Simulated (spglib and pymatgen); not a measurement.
## Rb: one structure

Rb: tetragonal, a = 5.0683 Å, b = 5.0683 Å, c = 7.4497 Å, α = 90.00°, β = 90.00°, γ = 90.00°.

Give the spacings of the planes (-2 2 1) and (-2 3 0) and the angle between them.

d(-2 2 1) = 1.742 Å, d(-2 3 0) = 1.406 Å, angle between normals 17.6°; both lie in the zone [-3 -2 -2].

Compute d for (2 -1 -1) and (-2 3 -1) and their interplanar angle.

d(2 -1 -1) = 2.168 Å, d(-2 3 -1) = 1.381 Å, angle between normals 139.7°; both lie in the zone [111].

Compute d for (-2 3 3) and (032) and their interplanar angle.

d(-2 3 3) = 1.223 Å, d(032) = 1.539 Å, angle between normals 30.4°; both lie in the zone [-3 4 -6].

Coordinates from mp-975519 of the Materials Project (computed, not measured). Worked out with spglib and pymatgen to 0.01 Å.
